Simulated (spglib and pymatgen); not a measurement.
Film: ErInNi, P-62m (No. 189), a = b = 7.3766 Å, c = 3.7137 Å, α = β = 90.00°, γ = 120.00°.

Substrate: Al2O3, R-3c, hexagonal axes (No. 167), a = b = 4.8050 Å, c = 13.1162 Å, α = β = 90.00°, γ = 120.00°; face (100).

Problem. How well do low-index faces of ErInNi match Al2O3 (100)? Give a small common cell within about 3 % in length and 1 % in angle.

Solution. This is not unique; one that fits is lattice matching after Zur and McGill, cells up to 250 Å², about 3 % in length and 1 % in angle, strain as put on the film; geometry alone, chemistry at the interface ignored.

```tsv
film face	film meshes	substrate meshes	area (Å²)	side 1 (Å)	side 2 (Å)	angle (°)	strain 1 (%)	strain 2 (%)
(001)	4	3	189.1	13.12	14.42	90.0	+2.7	-2.3
(100)	none	–	–	–	–	–	–	–
(110)	4	3	189.1	13.12	14.42	90.0	+2.7	-3.0
(101)	none	–	–	–	–	–	–	–
```

Al2O3: The structure is the DFT-relaxed one (GGA, GGA+U or r2SCAN) of Materials Project entry mp-1143.

Coordinates from mp-31427 of the Materials Project (computed, not measured). By spglib and pymatgen, symprec 0.01 Å.
